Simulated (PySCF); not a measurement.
C₄H₅ClSi, SMILES C=CC#C[SiH2]Cl.

Geometry: r2SCAN-D4/def2-SVP. The geometry has at least one imaginary mode, so it is a saddle point at that level. This is a generated structure with no PubChem entry under its InChIKey; it may be hypothetical.

Calculation: TDDFT-PBE/def2-SVPD (PySCF 2.14.0).

Vertical excitations. 

Computed UV-visible absorptions:
```tsv
state	energy (eV)	λ (nm)	f	main pairs
S1	4.62	269	0.000	HOMO−1→LUMO 79 %, HOMO→LUMO+1 21 %
S2	4.70	264	0.000	HOMO→LUMO+1 79 %, HOMO−1→LUMO 21 %
S3	4.86	255	0.224	HOMO→LUMO 67 %, HOMO−2→LUMO 20 %, HOMO−1→LUMO+1 10 %
S4	5.18	239	0.034	HOMO−2→LUMO 78 %, HOMO→LUMO 12 %
S5	5.34	232	0.000	HOMO−3→LUMO 100 %
S6	5.92	210	0.002	HOMO−2→LUMO+1 100 %
S7	6.09	204	0.325	HOMO−3→LUMO+1 47 %, HOMO−1→LUMO+1 41 %
S8	6.30	197	0.002	HOMO→LUMO+2 99 %
S9	6.30	197	0.284	HOMO−3→LUMO+1 51 %, HOMO−1→LUMO+1 28 %
S10	6.51	190	0.094	HOMO−4→LUMO 55 %, HOMO→LUMO+4 31 %
T1	3.15	393	0	HOMO→LUMO 97 %
T2	4.29	289	0	HOMO−1→LUMO 66 %, HOMO→LUMO+1 32 %
T3	4.60	269	0	HOMO→LUMO+1 67 %, HOMO−1→LUMO 32 %
T4	4.71	263	0	HOMO−1→LUMO+1 92 %
```
Triplets are in the Tamm–Dancoff approximation, which puts them higher than full response would, so one can lie above its singlet here.
